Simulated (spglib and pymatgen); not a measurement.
BaZrSe3 in P6₃/mmc

```cif
data_Ba2Se6Zr2
_chemical_formula_sum 'Ba2 Zr2 Se6'
_space_group_name_H-M_alt 'P63/mmc'
_space_group_IT_number 194
_space_group_name_Hall '-P 6c 2c'
_cell_length_a 7.26262
_cell_length_b 7.26262
_cell_length_c 6.44911
_cell_angle_alpha 90.000
_cell_angle_beta 90.000
_cell_angle_gamma 120.000
loop_
_atom_site_label
_atom_site_type_symbol
_atom_site_symmetry_multiplicity
_atom_site_Wyckoff_symbol
_atom_site_fract_x
_atom_site_fract_y
_atom_site_fract_z
_atom_site_occupancy
Ba1 Ba 2 d 0.66667 0.33333 0.25000 1
Zr1 Zr 2 a 0.00000 0.00000 0.00000 1
Se1 Se 6 h 0.17257 0.34514 0.25000 1
```

Task: How many optical modes are there at Γ, of which symmetry, and which show in IR and Raman spectra?

Result: Point group 6/mmm, 10 atoms in the primitive cell, 30 modes. Γ = A1g + A2g + 2B1g + E1g + 3E2g + 3A2u + B1u + 2B2u + 4E1u + 2E2u. Acoustic: A2u + E1u. IR active: 2A2u + 3E1u. Raman active: A1g + E1g + 3E2g. Silent: A2g + 2B1g + B1u + 2B2u + 2E2u. (Labels as in phonopy's character tables, standard setting.)

Structure: Materials Project mp-1079300, relaxed with DFT. By spglib and pymatgen, symprec 0.01 Å.
